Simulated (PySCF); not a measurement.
Gas-phase reaction: (H2SiO)3 + 2 SiO2 + 4 HO2 ⇌ 5 SiO(OH)2

Method: PySCF energies (xtb for GFN2) plus ideal-gas RRHO corrections (1 bar). † marks an energy on the PBE0/def2-TZVP geometry and frequencies; other levels use their own. CCSD(T) freezes the core. 6-31G* has spherical d functions here. Open shells (unrestricted): HO2 (multiplicity 2); the rest are closed-shell singlets. GFN2 has no spin-polarisation term. (H2SiO)3, SiO(OH)2: computed as isolated molecules; such fragments, hydroxides, amides, oligomers or adducts are transient or little studied in the gas. CCSD(T) isn't extrapolated to the basis-set limit. The harmonic model lacks anharmonicity and excited electronic states, which grow with temperature; levels with a mode under 35 cm⁻¹ are left out. Internal rotation in SiO(OH)2 is treated as a harmonic vibration of one conformer, which makes the entropy rough. Soft modes under 120 cm⁻¹ make the harmonic entropy rough for (H2SiO)3. Warning, large T1 diagnostic: SiO2 (CCSD(T)/def2-SVP†).

ΔH° and ΔS° at 298 K: CCSD(T)/def2-SVP† -2041 kJ, -270 J/K; GFN2-xTB -2272 kJ, -257 J/K; HF/6-31G* -1901 kJ, -275 J/K; M06-2X/def2-TZVP† -2339 kJ, -270 J/K; PBE/def2-SVP -1958 kJ, -267 J/K.

With the heat capacities included, give log10 K (1 bar) at 1000, 1200, 1400, 1600, 1800 K from CCSD(T)/def2-SVP†, GFN2-xTB, HF/6-31G*, M06-2X/def2-TZVP†, PBE/def2-SVP.


| T (K) | CCSD(T)/def2-SVP† | GFN2-xTB | HF/6-31G* | M06-2X/def2-TZVP† | PBE/def2-SVP |
|---|---|---|---|---|---|
| 1000 | 93.3 | 105.8 | 85.6 | 108.8 | 89.1 |
| 1200 | 75.7 | 86.1 | 69.3 | 88.6 | 72.2 |
| 1400 | 63.1 | 72.1 | 57.6 | 74.2 | 60.2 |
| 1600 | 53.7 | 61.6 | 48.8 | 63.4 | 51.2 |
| 1800 | 46.4 | 53.5 | 42.0 | 55.0 | 44.2 |
